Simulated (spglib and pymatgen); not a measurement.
```cif
data_Ba8In4Sb4Te20
_chemical_formula_sum 'Ba8 In4 Sb4 Te20'
_space_group_name_H-M_alt 'Pnma'
_space_group_IT_number 62
_space_group_name_Hall '-P 2ac 2n'
_cell_length_a 14.06871
_cell_length_b 4.64721
_cell_length_c 20.67457
_cell_angle_alpha 90.000
_cell_angle_beta 90.000
_cell_angle_gamma 90.000
loop_
_atom_site_label
_atom_site_type_symbol
_atom_site_symmetry_multiplicity
_atom_site_Wyckoff_symbol
_atom_site_fract_x
_atom_site_fract_y
_atom_site_fract_z
_atom_site_occupancy
Ba1 Ba 4 c 0.05040 0.75000 0.36600 1
Ba2 Ba 4 c 0.07350 0.25000 0.87490 1
In1 In 4 c 0.17840 0.25000 0.18170 1
Sb1 Sb 4 c 0.23120 0.25000 0.53380 1
Te1 Te 4 c 0.00110 0.25000 0.24380 1
Te2 Te 4 c 0.10510 0.25000 0.05140 1
Te3 Te 4 c 0.24030 0.25000 0.39450 1
Te4 Te 4 c 0.40880 0.25000 0.03560 1
Te5 Te 4 c 0.20810 0.25000 0.70590 1
```

Problem. Decompose the zone-centre vibrations into irreducible representations and say which are IR or Raman active.

Solution. Point group mmm, 36 atoms in the primitive cell, 108 modes. Γ = 18Ag + 9B1g + 18B2g + 9B3g + 9Au + 18B1u + 9B2u + 18B3u. Acoustic: B1u + B2u + B3u. IR active: 17B1u + 8B2u + 17B3u. Raman active: 18Ag + 9B1g + 18B2g + 9B3g. Silent: 9Au. (Labels as in phonopy's character tables, standard setting.)

Coordinates from mp-1203298 of the Materials Project (computed, not measured). By spglib and pymatgen, symprec 0.01 Å.
